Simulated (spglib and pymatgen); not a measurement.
Simulated powder pattern, Cu Kα, λ = 1.54184 Å (kinematic, ideal powder, no thermal factors, no anomalous dispersion; the 14 strongest lines at most, above 1 %, up to 2θ = 90°):

```tsv
2θ (°)	I/Imax (%)
17.22	8.7
23.39	66
34.78	23
34.85	100
35.44	32
37.09	73
40.94	28
42.53	20
44.02	16
46.82	8.3
55.70	7.2
67.58	11
68.06	6.0
75.00	5.1
```

### Question
Which structure gives this pattern?
A) LiO8, C2 (No. 5), a = 8.1448 Å, b = 6.0963 Å, c = 5.0220 Å, α = γ = 90.00°, β = 126.35°
B) Ta2O5, P2/m (No. 10), a = 3.8414 Å, b = 3.8627 Å, c = 6.7776 Å, α = γ = 90.00°, β = 105.57°
C) LiO8, C2/m (No. 12), a = 8.9347 Å, b = 6.6008 Å, c = 4.1300 Å, α = γ = 90.00°, β = 112.93°
D) LiMg3, Pmm2 (No. 25), a = 3.1699 Å, b = 5.0499 Å, c = 5.4097 Å, α = β = γ = 90.00°

### Answer
C, LiO8, C2/m (No. 12), a = 8.9347 Å, b = 6.6008 Å, c = 4.1300 Å, α = γ = 90.00°, β = 112.93°

Other candidates: LiO8, DFT-relaxed, Materials Project mp-1235185; LiMg3, DFT-relaxed, Materials Project mp-1016222; Ta2O5, DFT-relaxed, Materials Project mp-1238961.

The structure is the DFT-relaxed one (GGA, GGA+U or r2SCAN) of Materials Project entry mp-1235252. Analysis: spglib and pymatgen, 0.01 Å.
